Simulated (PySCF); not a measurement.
H₂I₂Si. Atoms are numbered in the order given.

```xyz
5

Si     0.0000     0.0000    -1.1759
I      2.0433     0.0000     0.1934
I     -2.0433     0.0000     0.1934
H      0.0000    -1.2395    -2.0177
H      0.0000     1.2395    -2.0177
```
Charge 0, spin multiplicity 1.

Geometry: PBE-D3(BJ)/def2-SVP. The isomer is the one that the SMILES or the coordinates give; other isomers of the formula were not compared. The def2 effective core potentials stand for the cores of I; spin–orbit coupling is left out.

All values below come from PBE-D3(BJ)/def2-SVP run with PySCF 2.14.0.

Frequencies are harmonic and unscaled.

Computed normal modes with their intensities:
```tsv
mode	ν (cm⁻¹)	IR (km/mol)	moving atoms (share of kinetic energy)
1	82	0.1	I 88 %, Si 11 %
2	317	10.6	Si 73 %, I 22 %
3	387	82.4	Si 80 %, I 15 %
4	476	5.1	H 84 %, Si 15 %
5	632	0.0	H 100 %
6	765	314.3	H 93 %
7	883	111.2	H 96 %
8	2177	56.3	H 98 %
9	2198	54.9	H 95 %
```
